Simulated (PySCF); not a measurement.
Gas-phase reaction: GaF₃ + 2 GaCl = 3 GaF + 2 Cl

Method: PySCF energies plus ideal-gas RRHO corrections (1 bar). † marks an energy on the PBE0/def2-TZVP geometry and frequencies; other levels use their own. 6-31G* has spherical d functions here. Open shells (unrestricted): Cl (multiplicity 2); the rest are closed-shell singlets. Spin-orbit splitting is ignored; it lowers the true energy and changes the entropy of Cl. B3LYP is the form with VWN-RPA correlation. Ga: all electrons, no relativistic terms.

| level | ΔH°(298 K), kJ |
|---|---|
| B3LYP/def2-TZVP† | 524 |
| BLYP/def2-TZVP† | 502 |
| HF/6-31G* | ___ |
| PBE0/def2-QZVP† | 575 |
| PBE0/def2-SVP† | 584 |
| PBE0/def2-TZVP | 577 |
| r2SCAN/def2-TZVP† | ___ |
| LDA/def2-TZVP† | ___ |
| ωB97M-V/def2-TZVP† | ___ |

What belongs in the gaps?


- HF/6-31G*, ΔH°(298 K), kJ: 430
- r2SCAN/def2-TZVP†, ΔH°(298 K), kJ: 594
- LDA/def2-TZVP†, ΔH°(298 K), kJ: 666
- ωB97M-V/def2-TZVP†, ΔH°(298 K), kJ: 569
